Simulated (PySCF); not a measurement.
Gas-phase reaction: 2 AlCl₃.H₂O ⇌ 2 AlHCl₂ + Cl₂ + H₂O₂

Computed with PySCF and rigid-rotor harmonic-oscillator thermochemistry at 1 bar. S°(298 K) at PBE0/def2-TZVP differs from the NASA 1993 table for H₂O₂ (-8 J/mol/K); whether the harmonic model or the table's entry is off was not settled. † marks an energy on the PBE0/def2-TZVP geometry and frequencies; other levels use their own. MP2 freezes the core. 6-31G* has spherical d functions here. All species are closed-shell singlets. B3LYP is the form with VWN-RPA correlation. No R ln 2 is added for the mirror-image form of H₂O₂. Adducts (AlCl₃.H₂O) have no counterpoise correction, and HF, PBE, BLYP, B3LYP and PBE0 lack dispersion. AlCl₃.H₂O, AlHCl₂: computed as isolated molecules; such fragments, hydroxides, amides, oligomers or adducts are transient or little studied in the gas. MP2 isn't extrapolated to the basis-set limit; its ΔH°(298 K) is 1099.2 kJ in def2-SVP and 1069.0 kJ in def2-TZVPP. The harmonic model lacks anharmonicity and excited electronic states, which grow with temperature; levels with a mode under 35 cm⁻¹ are left out. Internal rotation in H₂O₂ is treated as a harmonic vibration of one conformer, which makes the entropy rough. Soft modes under 120 cm⁻¹ make the harmonic entropy rough for AlCl₃.H₂O.

ΔH° and ΔS° at 298 K: B3LYP/6-31G* 966 kJ, 278 J/K; B3LYP/def2-TZVP† 952 kJ, 272 J/K; HF/def2-TZVP† 1024 kJ, 272 J/K; M06-2X/def2-TZVP† 1045 kJ, 272 J/K; MP2/def2-TZVPP† 1069 kJ, 272 J/K.

Task: With the heat capacities included, give log10 K (1 bar) at 500, 600, 1000, 1400, 1800 K from B3LYP/6-31G*, B3LYP/def2-TZVP†, HF/def2-TZVP†, M06-2X/def2-TZVP†, MP2/def2-TZVPP†.

Result: 
```
T (K)  B3LYP/6-31G*  B3LYP/def2-TZVP†  HF/def2-TZVP†  M06-2X/def2-TZVP†  MP2/def2-TZVPP†
-----  ------------  ----------------  -------------  -----------------  ---------------
500           -86.5             -85.4          -92.9              -95.1            -97.6
600           -69.8             -68.9          -75.2              -77.0            -79.1
1000          -36.5             -36.2          -39.9              -41.0            -42.3
1400          -22.4             -22.3          -25.0              -25.8            -26.7
1800          -14.7             -14.6          -16.7              -17.3            -18.0
```
